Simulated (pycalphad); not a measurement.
CALPHAD calculation (pycalphad, COST 507 light-alloy database (1999)), 1 atm. No gas phase is included, though pure Mg would boil below 1377 °C. The database dates from 1999; later assessments differ in places, in temperatures and in the compounds included. Diffusion is slow at the low end, where real alloys seldom reach equilibrium.

How does the equilibrium phase assembly of Al-0.22Mg-0.9Mn (at.%) change on cooling from 1377 °C to 77 °C?


| T (°C) | phases above | phases below |
|---|---|---|
| 657.2 | liquid | fcc + liquid |
| 656.8 | fcc + liquid | AL6MN + fcc + liquid |
| 654.9 | AL6MN + fcc + liquid | AL6MN + fcc |
| 503.7 | AL6MN + fcc | AL12MN + AL6MN + fcc |
| 501.4 | AL12MN + AL6MN + fcc | AL12MN + fcc |
Changes were sought between steps of 50 K, so a narrower field can be missed.

Database names, with the compositions (at.%) that they take in these runs: AL6MN: Al 86 Mn 14; AL12MN: Al 92 Mn 8.
